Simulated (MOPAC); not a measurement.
Input for MOPAC: AM1 on CH4O2Pb (SMILES C[O][Pb][OH]), a point of a torsion scan.

```
AM1 1SCF PRECISE CHARGE=0 THREADS=1
CH4O2Pb

C     -1.35279845 1     0.13871781 1     0.41388554 1
O     -0.87848562 1     1.28766122 1     1.02431328 1
Pb    -0.86358243 1     3.37457589 1     1.05224662 1
O     -2.15390428 1     4.00601505 1    -0.49507045 1
H     -0.78006990 1    -0.07992640 1    -0.49680153 1
H     -2.41015390 1     0.23140473 1     0.13436637 1
H     -1.24781842 1    -0.71183646 1     1.09904312 1
H     -2.65429550 1     3.47674149 1    -1.10852601 1
```

Output:

```
*******************************************************************************
 **                                                                           **
 **                              MOPAC v23.2.5                                **
 **                                                                           **
 *******************************************************************************
 ** MOPAC's Digital Object Identifier: https://doi.org/10.5281/zenodo.6511958 **
 **                                                                           **
 ** Please cite the open-source release paper for use of this MOPAC version:  **
 ** J. E. Moussa and J. J. P. Stewart (2026)                                  **
 ** MOPAC: An open-source semiempirical molecular orbital program             **
 ** J. Open Source Softw., 11(119), 8025, https://doi.org/10.21105/joss.08025 **
 *******************************************************************************

                              AM1 CALCULATION RESULTS

 *******************************************************************************
 *  AM1        - The AM1 Hamiltonian to be used
 *
 *
 *
 *                 CHARGE ON SYSTEM = 0
 *
 *
 *
 *  PRECISE    - TIGHTER CRITERIA TO BE USED
 *  1SCF       - DO 1 SCF AND THEN STOP
 *  THREADS=1  - MULTI-THREADING NOT USED
 *  T=         - A TIME OF 172800.0 SECONDS REQUESTED
 *  DUMP=N     - RESTART FILE WRITTEN EVERY 7200.0 SECONDS REQUESTED
 *******************************************************************************
AM1 1SCF PRECISE CHARGE=0 THREADS=1
 CH4O2Pb

   ATOM   CHEMICAL          X               Y               Z
  NUMBER   SYMBOL      (ANGSTROMS)     (ANGSTROMS)     (ANGSTROMS)

     1       C         -1.35279845  *   0.13871781  *   0.41388554  *
     2       O         -0.87848562  *   1.28766122  *   1.02431328  *
     3      Pb         -0.86358243  *   3.37457589  *   1.05224662  *
     4       O         -2.15390428  *   4.00601505  *  -0.49507045  *
     5       H         -0.78006990  *  -0.07992640  *  -0.49680153  *
     6       H         -2.41015390  *   0.23140473  *   0.13436637  *
     7       H         -1.24781842  *  -0.71183646  *   1.09904312  *
     8       H         -2.65429550  *   3.47674149  *  -1.10852601  *



          CARTESIAN COORDINATES

    NO.       ATOM           X           Y           Z

     1         C         -1.3528      0.1387      0.4139
     2         O         -0.8785      1.2877      1.0243
     3        Pb         -0.8636      3.3746      1.0522
     4         O         -2.1539      4.0060     -0.4951
     5         H         -0.7801     -0.0799     -0.4968
     6         H         -2.4102      0.2314      0.1344
     7         H         -1.2478     -0.7118      1.0990
     8         H         -2.6543      3.4767     -1.1085

  H: (AM1): M.J.S. DEWAR ET AL, J. AM. CHEM. SOC. 107 3902-3909 (1985)
  C: (AM1): M.J.S. DEWAR ET AL, J. AM. CHEM. SOC. 107 3902-3909 (1985)
  O: (AM1): M.J.S. DEWAR ET AL, J. AM. CHEM. SOC. 107 3902-3909 (1985)
 Pb: (AM1): J. J. P. STEWART, J. MOL. MOD., 10, 155-164 (2004)

           Empirical Formula: C H4 O2 Pb  =     8 atoms



      MOLECULAR POINT GROUP   :   C1


      RHF CALCULATION, NO. OF DOUBLY OCCUPIED LEVELS = 12


 -------------------------------------------------------------------------------
 AM1 1SCF PRECISE CHARGE=0 THREADS=1
 CH4O2Pb



     1SCF WAS SPECIFIED, SO BFGS WAS NOT USED
     SCF FIELD WAS ACHIEVED


                              AM1 CALCULATION
                                                       MOPAC v23.2.5 Linux




          FINAL HEAT OF FORMATION =        -76.32360 KCAL/MOL =    -319.33794 KJ/MOL


          COSMO AREA              =        121.43 SQUARE ANGSTROMS
          COSMO VOLUME            =        107.02 CUBIC ANGSTROMS

          IONIZATION POTENTIAL    =          9.608050 EV
          HOMO LUMO ENERGIES (EV) =         -9.608 -0.925
          NO. OF FILLED LEVELS    =         12
          MOLECULAR WEIGHT        =        255.2414         POINT GROUP:  C1

          MOLECULAR DIMENSIONS (Angstroms)

            Atom       Atom       Distance
            H     7    O     4     5.06165
           Pb     3    H     6     2.74346
            H     5   Pb     3     1.59422


          SCF CALCULATIONS        =          1





   ATOM   CHEMICAL          X               Y               Z
  NUMBER   SYMBOL      (ANGSTROMS)     (ANGSTROMS)     (ANGSTROMS)

     1       C         -1.35279845  *   0.13871781  *   0.41388554  *
     2       O         -0.87848562  *   1.28766122  *   1.02431328  *
     3      Pb         -0.86358243  *   3.37457589  *   1.05224662  *
     4       O         -2.15390428  *   4.00601505  *  -0.49507045  *
     5       H         -0.78006990  *  -0.07992640  *  -0.49680153  *
     6       H         -2.41015390  *   0.23140473  *   0.13436637  *
     7       H         -1.24781842  *  -0.71183646  *   1.09904312  *
     8       H         -2.65429550  *   3.47674149  *  -1.10852601  *

                             CARTESIAN COORDINATES

   1    C       -1.352798450     0.138717810     0.413885540
   2    O       -0.878485620     1.287661220     1.024313280
   3   Pb       -0.863582430     3.374575890     1.052246620
   4    O       -2.153904280     4.006015050    -0.495070450
   5    H       -0.780069900    -0.079926400    -0.496801530
   6    H       -2.410153900     0.231404730     0.134366370
   7    H       -1.247818420    -0.711836460     1.099043120
   8    H       -2.654295500     3.476741490    -1.108526010


           Empirical Formula: C H4 O2 Pb  =     8 atoms



      MOLECULAR POINT GROUP   :   C1


                  EIGENVALUES
 -35.73786 -33.52986 -25.96592 -18.73030 -15.45524 -14.46987 -14.42224 -13.23206
 -10.90689 -10.48490  -9.65834  -9.60805  -0.92482  -0.14836   0.11615   5.30516
   5.34837   5.55722   6.83836   7.28698


              NET ATOMIC CHARGES AND DIPOLE CONTRIBUTIONS

  ATOM NO.   TYPE          CHARGE      No. of ELECS.   s-Pop       p-Pop
    1          C           0.032855        3.9671     1.20489     2.76225
    2          O          -0.710589        6.7106     1.84353     4.86706
    3         Pb           1.177456        2.8225     1.91434     0.90820
    4          O          -0.761484        6.7615     1.84626     4.91522
    5          H           0.021658        0.9783     0.97834
    6          H           0.015378        0.9846     0.98462
    7          H           0.034243        0.9658     0.96576
    8          H           0.190482        0.8095     0.80952
 DIPOLE           X         Y         Z       TOTAL
 POINT-CHG.     2.886     3.132     3.456     5.485
 HYBRID        -1.535    -1.831    -1.881     3.041
 SUM            1.351     1.301     1.575     2.449


          ATOMIC ORBITAL ELECTRON POPULATIONS

     Atom    s        px        py        pz
    1  C   1.20489   0.94104   0.88202   0.93919
    2  O   1.84353   1.76556   1.37907   1.72242
    3 Pb   1.91434   0.32200   0.24817   0.33803
    4  O   1.84626   1.66594   1.67423   1.57505
    5  H   0.97834
    6  H   0.98462
    7  H   0.96576
    8  H   0.80952

 **********************
 *                    *
 * JOB ENDED NORMALLY *
 *                    *
 **********************




 == MOPAC DONE ==
```

The run finished.

Cost: about 0.03 core-seconds (a rough figure).
